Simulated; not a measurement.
# Bands, cutoff and cost in G0W0 for BiP (buckled honeycomb monolayer), part 2 of 2

Aim: see how the G0W0 gap of BiP (buckled honeycomb monolayer) on PBEsol moves with empty bands and screening cutoff, and what each rung costs.

G0W0 on PBEsol, plane waves, PAW; PAW set soft_1. Known limits of the many-body steps: not at the basis limit; coarse mesh for a sheet; no spin-orbit coupling.

So far. Step 4 (641 empty bands, screening to 90 eV): Against the run with 6×6×1 mesh, 297 empty bands, screening to 54 eV, PAW set soft_1 files, the gap moves by +0.10 eV.

## 5. Changing the k mesh: 3×3×1 mesh, 297 empty bands, screening to 54 eV, PAW set soft_1 files

Only the mesh changes. It samples the long-range screening, which converges on its own terms. Bands and cutoff differ from the step before, so it is read against an earlier run that matches them.

The input, input.yaml:

```yaml
crystal:
  lattice:
    - [3.8173747469, 0.0, 0.0]
    - [-1.9086873734, 3.3059435066, 0.0]
    - [0.0, 0.0, 26.2]
  atoms:
    - { symbol: P, position: [0.3333333333, 0.6666666667, 0.4718319318] }
    - { symbol: Bi, position: [0.6666666667, 0.3333333333, 0.5281680682] }
  periodic: [true, true, false]
kpoints:
  mp_grid: { grid: [3, 3, 1] }
hamiltonian:
  xc: pbesol
  pseudopotentials: { kind: paw, paw: { folder: soft_1 }, xc_functional: pbe }
scf:
  occupations: { method: fixed }
gw:
  n_empty_bands: 297
  ecut_chi: 54.0
  qp_bands: [v2, c2]
  qp_kpoints: band_edges
  screening: { model: contour_deformation }
```

Launch:

```
> dft run input.yaml --threads 4 --pin off --max-ram 17510MiB --backend cpu --events-out ev --progress --plain --runs-dir out
```

Numbers of over 12 decimals in the logs are rounded to 6 here.

The log of the run:

```text
[...]
Crystal: 2 atoms, lattice volume = 330.645 Å³
Basis set: ecut = 420 eV, 6459 PW (Γ)
Bands: 14, of which v1, the nominal top of the filled ones, is band 10 counted from 1 (9 counted from 0)
Symmetry: 6 space group operations
[...]
k-points: 3 of 9 (time reversal used)
[...]
1    11     -3.5026    -7.5344    -3.4577   -11.2611  0.7037    -3.2301    -3.2336  root
     1    12     -1.4489    -6.7447    -3.9159   -10.9219  0.7036    -1.1880    -1.1875  root
     2     9     -6.8275   -15.0655     2.3409   -12.6316  0.6186    -6.9212    -6.9204  root
     2    10     -6.7217   -15.0982     2.0787   -12.8865  0.6603    -6.8560    -6.8546  root
     2    11     -3.1360    -7.2506    -3.3913   -10.8812  0.6998    -2.8938    -2.8966  root
     2    12     -1.2589    -7.0491    -3.9722   -11.2672  0.7143    -1.0216    -1.0130  root
[key lines of the parts left out:]
SCF converged after 9 iterations
Free energy (F): -12983.458450 eV
Fermi energy:    -4.879391 eV
```

It took 25 s on 4 threads of Arm Neoverse V1, shared host; peak memory 1.9 GiB.

Numbers from this step:

```
bands summed                                 : 307
plane waves in the screening matrix          : 283
G0W0 gap on the mesh                         : 1.684 eV
k of the valence top                         : 0, 0, 0
k of the conduction bottom                   : 0, 0.3333, 0
starting gap on the mesh                     : 1.377 eV
least direct G0W0 gap on the computed points : 1.891 eV
```

Against the run with 6×6×1 mesh, 297 empty bands, screening to 54 eV, PAW set soft_1 files, the gap moves by −0.41 eV, while the start moved by −0.06 eV.

## 6. Changing the k mesh: 9×9×1 mesh, 297 empty bands, screening to 54 eV, PAW set soft_1 files

Changes to input.yaml since step 5:

```diff
@@ -10,3 +10,3 @@
 kpoints:
-  mp_grid: { grid: [3, 3, 1] }
+  mp_grid: { grid: [9, 9, 1] }
 hamiltonian:
```

The log of the run:

```text
[...]
Crystal: 2 atoms, lattice volume = 330.645 Å³
Basis set: ecut = 420 eV, 6459 PW (Γ)
Bands: 14, of which v1, the nominal top of the filled ones, is band 10 counted from 1 (9 counted from 0)
Symmetry: 6 space group operations
[...]
k-points: 12 of 81 (time reversal used)
[...]
1    12     -1.8072    -8.5656    -3.4486   -12.6639  0.7140    -1.1387    -1.1575  root
[...]
11     9     -7.0492   -15.1270     2.0960   -12.6698  0.6640    -7.4209    -7.4104  root
    11    10     -6.9550   -15.0532     1.7302   -12.9214  0.6912    -7.3646    -7.3564  root
    11    11     -3.3690    -7.4250    -2.9871   -10.9384  0.7293    -2.8320    -2.8427  root
    11    12     -1.4448    -7.1390    -3.7256   -11.3755  0.6868    -0.9248    -0.9340  root
[key lines of the parts left out:]
SCF converged after 9 iterations
Free energy (F): -12983.873011 eV
Fermi energy:    -5.162754 eV
```

Wall time 4.1 min (4 threads); peak memory 2.5 GiB; 16 min of CPU time.

Numbers from this step:

```yaml
bands_summed: 307
plane_waves_in_the_screening_matrix: 283
g0w0_gap_on_the_mesh: 2.177 eV
k_of_the_valence_top: 0, 0, 0
k_of_the_conduction_bottom: 0, 0.3333, 0
starting_gap_on_the_mesh: 1.445 eV
least_direct_g0w0_gap_on_the_computed_points: 2.370 eV
```

Against the run with 3×3×1 mesh, 297 empty bands, screening to 54 eV, PAW set soft_1 files, the gap moves by +0.49 eV, while the start moved by +0.07 eV.

## 7. Side by side

Times are wall times on 4 threads of Arm Neoverse V1, shared host, good to a factor of about two.

```csv
mesh,files,frequency,bands summed,cutoff (eV),start (eV),G0W0 (eV),time,host memory (GiB)
6×6×1,PAW set soft_1,contour deformation,115,27,1.439,1.940,19 s,0.99
6×6×1,PAW set soft_1,contour deformation,307,54,1.439,2.090,84 s,2.6
6×6×1,PAW set soft_1,contour deformation,651,90,1.439,2.195,7.2 min,7.3
3×3×1,PAW set soft_1,contour deformation,307,54,1.377,1.684,25 s,1.9
9×9×1,PAW set soft_1,contour deformation,307,54,1.445,2.177,4.1 min,2.5
```

The parts of the quasiparticle energy at the two band edges (eV; QP = start + Σx + Σc − Vxc):

| run | edge | start | Σx | Σc | Vxc | Z | QP |
| --- | --- | --- | --- | --- | --- | --- | --- |
| 115 bands | valence top | -5.15 | -15.66 | 1.37 | -14.46 | 0.71 | -4.98 |
| 115 bands | conduction bottom | -3.71 | -7.97 | -2.69 | -11.34 | 0.73 | -3.04 |
| 307 bands | valence top | -5.15 | -15.66 | 1.02 | -14.46 | 0.71 | -5.33 |
| 307 bands | conduction bottom | -3.71 | -7.97 | -2.89 | -11.34 | 0.72 | -3.23 |
| 651 bands | valence top | -5.15 | -15.66 | 0.77 | -14.46 | 0.70 | -5.57 |
| 651 bands | conduction bottom | -3.71 | -7.97 | -3.04 | -11.34 | 0.72 | -3.38 |

## 8. What came out

| Property | Result |
| --- | --- |
| 115 bands, 27 eV | 1.940 eV |
| 307 bands, 54 eV | 2.090 eV |
| 651 bands, 90 eV | 2.195 eV |
| estimated limit in bands and cutoff | 2.29 eV |
| mesh and start | 6×6×1, PBEsol |

In words: A line in one over the bands through the two highest rungs gives 2.29 eV, +0.09 eV from the top rung; the pair below gives 2.18 eV, so the estimate is still climbing. The rungs stand 0.35 eV (115 bands), 0.20 eV (307 bands) and 0.09 eV (651 bands) from it. From 115 to 651 bands the gap moves by +0.26 eV while the time grows 23-fold. Σc changes by −0.60 eV at the valence top and −0.34 eV at the conduction bottom, so the levels themselves move more than the gap between them. On the 3×3×1 mesh in place of 6×6×1 the gap differs by −0.41 eV, of which −0.06 eV is already in the start. On the 9×9×1 mesh in place of 6×6×1 the gap differs by +0.09 eV, of which +0.01 eV is already in the start. The cheapest rung within 0.1 eV of this estimate is that with 651 bands (7.2 min). Where an edge is built on 6p states of lead, bismuth or thallium, scalar-relativistic gaps usually stand too wide, by a few tenths to over one eV. The mesh in the plane is coarse for a sheet; gap and any exciton binding can still move on denser ones. The many-body steps are scalar-relativistic: spin-orbit coupling is not in them.

[Paths, hosts, dates, memory and timing lines, banners, echoed tables and standing remarks are left out of the program output.]

[Logs are printed without paths, hosts, clocks, repeated set-up lines and the standing remarks that a program may print on its own settings, such as how far it seeks lower states.]

[Runs of the session that timed out or met a known fault of the program may be left out.]

[Cells called generated may have been cut or substituted from an entry of the Crystallography Open Database or the Materials Project.]

[Hosts, paths, dates, database ids (printed as entryN), source tags and the programs' standing remarks are cut or masked in the printed files.]
